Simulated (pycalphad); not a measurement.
All values are pycalphad results on the COST 507 light-alloy database (1999) (1 atm), not direct measurements. No gas phase is included, though pure Mn would boil below 2400 K. The database dates from 1999; later assessments differ in places, in temperatures and in the compounds included. Kinetics are ignored, which matters at the lower temperatures.

Molar enthalpy of Cr-24.88Mn (wt.%) in equilibrium (SER reference):

```tsv
T (K)	H (kJ/mol)	phases
2400	101.26	liquid
2280	95.32	liquid
2160	89.37	liquid
2080	85.44	liquid
2040	83.49	liquid
1920	56.24	bcc + liquid
1880	53.18	bcc
1840	51.19	bcc
1800	49.23	bcc
1680	43.57	bcc
1560	38.20	bcc
1440	33.14	bcc
1320	28.36	bcc
1200	23.85	bcc
1080	19.58	bcc
960	15.54	bcc
840	11.68	bcc
720	7.97	bcc
600	4.28	bcc + CR3MN5
```

Cooling from 2040 K to 1880 K, across the freezing range, releases 30.3 kJ/mol, or 575 J/g. The slope is 49 J/(mol K) in the liquid and 50 J/(mol K) just below the solidus, where it includes any heat of precipitation. Liquidus 2026 K, solidus 1911 K. Changes were sought between steps of 40 K, so a narrower field can be missed.

Database names, with the compositions (at.%) that they take in these runs: CR3MN5: Mn 62 Cr 38.
